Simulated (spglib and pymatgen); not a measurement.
```cif
data_Al16Ca2Mn8
_chemical_formula_sum 'Ca2 Mn8 Al16'
_space_group_name_H-M_alt 'I4/mmm'
_space_group_IT_number 139
_space_group_name_Hall '-I 4 2'
_cell_length_a 8.77041
_cell_length_b 8.77041
_cell_length_c 5.18307
_cell_angle_alpha 90.000
_cell_angle_beta 90.000
_cell_angle_gamma 90.000
loop_
_atom_site_label
_atom_site_type_symbol
_atom_site_symmetry_multiplicity
_atom_site_Wyckoff_symbol
_atom_site_fract_x
_atom_site_fract_y
_atom_site_fract_z
_atom_site_occupancy
Ca1 Ca 2 a 0.00000 0.00000 0.00000 1
Mn1 Mn 8 f 0.25000 0.25000 0.25000 1
Al1 Al 8 i 0.00000 0.33336 0.00000 1
Al2 Al 8 j 0.00000 0.22842 0.50000 1
```

Task: Describe the stacking of atomic layers parallel to (110) and the surface mesh of an ideal cut.

Result: Surface mesh 5.183 Å × 6.721 Å, angle 112.7°, area 32.14 Å². The stacking repeats (up to a lateral shift) every 6.202 Å. Layers (atoms within 0.1 Å grouped), per mesh:

| layer | height (Å) | atoms | gap to next (Å) |
|---|---|---|---|
| 1 | 0.00 | Ca Mn2 | 1.42 |
| 2 | 1.42 | Al2 | 0.65 |
| 3 | 2.07 | Al2 | 1.03 |
| 4 | 3.10 | Mn2 | 1.03 |
| 5 | 4.13 | Al2 | 0.65 |
| 6 | 4.79 | Al2 | 1.42 |

The structure is the DFT-relaxed one (GGA, GGA+U or r2SCAN) of Materials Project entry mp-10878. Analysis: spglib and pymatgen, 0.01 Å.
